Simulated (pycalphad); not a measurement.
Computed with pycalphad from the COST 507 light-alloy database (1999), at 1 atm. The database dates from 1999; later assessments differ in places, in temperatures and in the compounds included.

How does the equilibrium phase assembly of Al-14.67Sn-1.73Zn (at.%) change on cooling from 1100 K to 350 K?


```json
[
 {"T (K)": "872.5", "phases above": "LIQUID", "phases below": "FCC_A1 + LIQUID"},
 {"T (K)": "492.8", "phases above": "FCC_A1 + LIQUID", "phases below": "BCT_A5 + FCC_A1 + LIQUID"},
 {"T (K)": "489.0", "phases above": "BCT_A5 + FCC_A1 + LIQUID", "phases below": "BCT_A5 + FCC_A1"},
 {"T (K)": "379.2", "phases above": "BCT_A5 + FCC_A1", "phases below": "BCT_A5 + FCC_A1 + HCP_ZN"}
]
```
Changes were sought between steps of 25 K, so a narrower field can be missed.

FCC_A1 is fcc; HCP_ZN is hcp (Zn); BCT_A5 is bct (Sn).
